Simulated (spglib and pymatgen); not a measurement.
Simulated powder pattern, Cu Kα, λ = 1.54184 Å (kinematic, ideal powder, no thermal factors, no anomalous dispersion; the 14 strongest lines at most, above 1 %, up to 2θ = 90°):

```json
[
 {"2θ (°)": "25.09", "I/Imax (%)": "28"},
 {"2θ (°)": "33.23", "I/Imax (%)": "100"},
 {"2θ (°)": "38.16", "I/Imax (%)": "72"},
 {"2θ (°)": "43.85", "I/Imax (%)": "6.8"},
 {"2θ (°)": "46.05", "I/Imax (%)": "4.0"},
 {"2θ (°)": "46.22", "I/Imax (%)": "5.9"},
 {"2θ (°)": "50.88", "I/Imax (%)": "11"},
 {"2θ (°)": "51.49", "I/Imax (%)": "30"},
 {"2θ (°)": "61.43", "I/Imax (%)": "5.4"},
 {"2θ (°)": "65.34", "I/Imax (%)": "30"},
 {"2θ (°)": "65.86", "I/Imax (%)": "28"},
 {"2θ (°)": "68.98", "I/Imax (%)": "13"},
 {"2θ (°)": "81.66", "I/Imax (%)": "8.1"},
 {"2θ (°)": "84.36", "I/Imax (%)": "7.3"}
]
```

Q: Pick the candidate that matches the pattern.
(A) LiYbPb, P-6m2 (No. 187), a = b = 4.9572 Å, c = 10.9196 Å, α = β = 90.00°, γ = 120.00°
(B) YbHgPb, P6₃/mmc (No. 194), a = b = 5.1248 Å, c = 7.3821 Å, α = β = 90.00°, γ = 120.00°
(C) YbZnPb, P6₃mc (No. 186), a = b = 4.7557 Å, c = 7.5782 Å, α = β = 90.00°, γ = 120.00°
(D) YbCuPb, P6₃/mmc (No. 194), a = b = 4.7162 Å, c = 7.1784 Å, α = β = 90.00°, γ = 120.00°

A: D, YbCuPb, P6₃/mmc (No. 194), a = b = 4.7162 Å, c = 7.1784 Å, α = β = 90.00°, γ = 120.00°

Other candidates: YbHgPb, DFT-relaxed, Materials Project mp-571493; YbZnPb, DFT-relaxed, Materials Project mp-1077097; LiYbPb, DFT-relaxed, Materials Project mp-21242.

Structure: Materials Project mp-1077377, relaxed with DFT. Worked out with spglib and pymatgen to 0.01 Å.
